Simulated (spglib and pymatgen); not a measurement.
Total pair distribution g(r) of the ideal crystal, all pairs weighted alike, broadened by a Gaussian of σ = 0.08 Å:

```
r (Å)  g(r)
-----  ----
2.1    0.00
2.2    0.01
2.3    0.32
2.4    1.54
2.5    1.74
2.6    0.55
2.7    0.08
2.8    0.70
2.9    4.69
3.0    7.02
3.1    2.39
3.2    0.21
3.3    0.16
3.4    0.21
3.5    0.06
3.6    0.00
3.7    0.03
3.8    0.31
3.9    0.67
4.0    0.39
4.1    0.86
4.2    1.87
4.3    1.09
4.4    0.47
4.5    0.51
4.6    0.19
4.7    0.15
4.8    0.85
4.9    1.26
5.0    1.39
5.1    3.80
5.2    3.97
5.3    1.35
5.4    0.44
5.5    0.12
5.6    0.01
5.7    0.02
5.8    0.36
5.9    1.47
6.0    1.56
```

**Question.** To which candidate does the pair distribution belong?
A) TbCoSi3, I4mm (No. 107), a = b = 4.0398 Å, c = 9.4910 Å, α = β = γ = 90.00°
B) Tb2AlCo2, Immm (No. 71), a = 4.0204 Å, b = 5.4417 Å, c = 8.3396 Å, α = β = γ = 90.00°
C) TbGaI, P-3m1 (No. 164), a = b = 4.1842 Å, c = 11.6625 Å, α = β = 90.00°, γ = 120.00°
D) Tb2Ga8Co, P4/mmm (No. 123), a = b = 4.1982 Å, c = 11.0535 Å, α = β = γ = 90.00°

**Answer.** D, Tb2Ga8Co, P4/mmm (No. 123), a = b = 4.1982 Å, c = 11.0535 Å, α = β = γ = 90.00°

Other candidates: Tb2AlCo2, DFT-relaxed, Materials Project mp-13432; TbGaI, DFT-relaxed, Materials Project mp-1025099; TbCoSi3, DFT-relaxed, Materials Project mp-1069044.

The structure is the DFT-relaxed one (GGA, GGA+U or r2SCAN) of Materials Project entry mp-1095624. By spglib and pymatgen, symprec 0.01 Å.
